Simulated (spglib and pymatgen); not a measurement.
A powder of LaMnFeSi2 is tetragonal.

Simulated powder pattern, Cu Kα, λ = 1.54184 Å (kinematic, ideal powder, no thermal factors, no anomalous dispersion; the 18 strongest lines at most, above 1 %, up to 2θ = 90°):

```
2θ (°)  I/Imax (%)
------  ----------
23.72           42
31.45          6.8
34.19           62
34.58           17
36.01          100
45.07           41
49.42           18
51.56           11
57.76           26
58.02           15
62.89           21
65.64           13
69.10           13
72.93          4.5
76.13          5.9
76.36          6.2
77.21           20
86.39          3.8
```

Q: What lattice and cell parameters give these lines?

A: Centring I, a = b = 4.023 Å, c = 10.377 Å, α = β = γ = 90.00°. Lines: 23.72° (101), 31.45° (110), 34.19° (103), 34.58° (004), 36.01° (112), 45.07° (200), 49.42° (105), 51.56° (211), 57.76° (213), 58.02° (204), 62.89° (116), 65.64° (220), 69.10° (215), 72.93° (008), 76.13° (303), 76.36° (224), 77.21° (312), 86.39° (305). The structure behind the pattern has space group I-4m2 (No. 119); the lines alone need not fix it.

Structure: Materials Project mp-1222805, relaxed with DFT. (spglib and pymatgen; tolerance 0.01 Å.)
